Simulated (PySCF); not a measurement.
Gas-phase reaction: 3 SnCl2 + HCl → SnHCl + 2 SnCl3

Computed with PySCF (xtb for GFN2) and rigid-rotor harmonic-oscillator thermochemistry at 1 bar. † marks an energy on the PBE0/def2-TZVP geometry and frequencies; other levels use their own. CCSD(T) freezes the core. Open shells (unrestricted): SnCl3 (multiplicity 2); the rest are closed-shell singlets. GFN2 has no spin-polarisation term. B3LYP is the form with VWN-RPA correlation. Sn: scalar-relativistic def2 core potential, no spin-orbit coupling. SnHCl, SnCl3: computed as isolated molecules; such fragments, hydroxides, amides, oligomers or adducts are transient or little studied in the gas. CCSD(T) isn't extrapolated to the basis-set limit. The harmonic model lacks anharmonicity and excited electronic states, which grow with temperature; levels with a mode under 35 cm⁻¹ are left out. Soft modes under 120 cm⁻¹ make the harmonic entropy rough for SnCl2, SnCl3.

| level | ΔE electronic, kJ | ΔH°(298 K), kJ | ΔS°(298 K), J/K | ΔG°(2000 K), kJ |
|---|---|---|---|---|
| B3LYP/def2-TZVP† | 228 | 227 | -128 | 458 |
| BLYP/def2-TZVP† | 240 | 238 | -128 | 470 |
| CCSD(T)/def2-SVP† | 188 | 187 | -128 | 418 |
| GFN2-xTB | 253 | 250 | -106 | 432 |
| M06-2X/def2-TZVP† | 160 | 158 | -128 | 390 |
| PBE/def2-SVP | 198 | 196 | -123 | 416 |
| PBE0/def2-QZVP† | 200 | 199 | -128 | 430 |
| LDA/def2-TZVP† | 194 | 192 | -128 | 423 |
ΔH° is lowest at M06-2X/def2-TZVP† and highest at GFN2-xTB. No reference value is set beside these.
